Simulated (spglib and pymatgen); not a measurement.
# Cr2B in Fddd

Space group Fddd, origin choice 1 (No. 70); a = 4.189 Å, b = 7.297 Å, c = 14.506 Å, α = 90.00°, β = 90.00°, γ = 90.00°

```json
[
 {"atom": "Cr", "site": "16g", "symmetry": "..2", "x": "0.0000", "y": "0.0000", "z": "0.4171"},
 {"atom": "Cr", "site": "16f", "symmetry": ".2.", "x": "0.0000", "y": "0.1652", "z": "0.0000"},
 {"atom": "B", "site": "16g", "symmetry": "..2", "x": "0.0000", "y": "0.0000", "z": "0.1257"}
]
```

### Question
Generate every atomic position in the conventional cell.

### Answer
48 atoms, in fractional coordinates:

| atom | x | y | z |
|---|---|---|---|
| Cr | 0.0000 | 0.0000 | 0.4171 |
| Cr | 0.0000 | 0.0000 | 0.5829 |
| Cr | 0.0000 | 0.5000 | 0.0829 |
| Cr | 0.0000 | 0.5000 | 0.9171 |
| Cr | 0.2500 | 0.2500 | 0.6671 |
| Cr | 0.2500 | 0.2500 | 0.8329 |
| Cr | 0.2500 | 0.7500 | 0.1671 |
| Cr | 0.2500 | 0.7500 | 0.3329 |
| Cr | 0.5000 | 0.0000 | 0.0829 |
| Cr | 0.5000 | 0.0000 | 0.9171 |
| Cr | 0.5000 | 0.5000 | 0.4171 |
| Cr | 0.5000 | 0.5000 | 0.5829 |
| Cr | 0.7500 | 0.2500 | 0.1671 |
| Cr | 0.7500 | 0.2500 | 0.3329 |
| Cr | 0.7500 | 0.7500 | 0.6671 |
| Cr | 0.7500 | 0.7500 | 0.8329 |
| Cr | 0.0000 | 0.1652 | 0.0000 |
| Cr | 0.0000 | 0.3348 | 0.5000 |
| Cr | 0.0000 | 0.6652 | 0.5000 |
| Cr | 0.0000 | 0.8348 | 0.0000 |
| Cr | 0.2500 | 0.0848 | 0.2500 |
| Cr | 0.2500 | 0.4152 | 0.2500 |
| Cr | 0.2500 | 0.5848 | 0.7500 |
| Cr | 0.2500 | 0.9152 | 0.7500 |
| Cr | 0.5000 | 0.1652 | 0.5000 |
| Cr | 0.5000 | 0.3348 | 0.0000 |
| Cr | 0.5000 | 0.6652 | 0.0000 |
| Cr | 0.5000 | 0.8348 | 0.5000 |
| Cr | 0.7500 | 0.0848 | 0.7500 |
| Cr | 0.7500 | 0.4152 | 0.7500 |
| Cr | 0.7500 | 0.5848 | 0.2500 |
| Cr | 0.7500 | 0.9152 | 0.2500 |
| B | 0.0000 | 0.0000 | 0.1257 |
| B | 0.0000 | 0.0000 | 0.8743 |
| B | 0.0000 | 0.5000 | 0.3743 |
| B | 0.0000 | 0.5000 | 0.6257 |
| B | 0.2500 | 0.2500 | 0.1243 |
| B | 0.2500 | 0.2500 | 0.3757 |
| B | 0.2500 | 0.7500 | 0.6243 |
| B | 0.2500 | 0.7500 | 0.8757 |
| B | 0.5000 | 0.0000 | 0.3743 |
| B | 0.5000 | 0.0000 | 0.6257 |
| B | 0.5000 | 0.5000 | 0.1257 |
| B | 0.5000 | 0.5000 | 0.8743 |
| B | 0.7500 | 0.2500 | 0.6243 |
| B | 0.7500 | 0.2500 | 0.8757 |
| B | 0.7500 | 0.7500 | 0.1243 |
| B | 0.7500 | 0.7500 | 0.3757 |

Coordinates from mp-569424 of the Materials Project (computed, not measured). (spglib and pymatgen; tolerance 0.01 Å.)
